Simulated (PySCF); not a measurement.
Gas-phase reaction: 2 SiCl₃OH + 4 SiH₄ + SiO = 2 H₃SiSiCl₃ + 3 H₃SiOH

Method: PySCF energies plus ideal-gas RRHO corrections (1 bar). † marks an energy on the PBE0/def2-TZVP geometry and frequencies. All species are closed-shell singlets. SiCl₃OH, H₃SiSiCl₃, H₃SiOH: computed as isolated molecules; such fragments, hydroxides, amides, oligomers or adducts are transient or little studied in the gas.

PBE0/def2-QZVP† gives ΔH°(298 K) = -147 kJ.

### Question
What do PBE/def2-TZVP†, M06-2X/def2-TZVP†, PBE0/def2-SVP† give?

### Answer
PBE/def2-TZVP†: -121 kJ; M06-2X/def2-TZVP†: -124 kJ; PBE0/def2-SVP†: -140 kJ. For scale, ΔH°(298 K) is -147 kJ at this level, -100 kJ at ωB97M-V/def2-TZVP†, and runs from -168 to -61 kJ over the 19 levels computed.
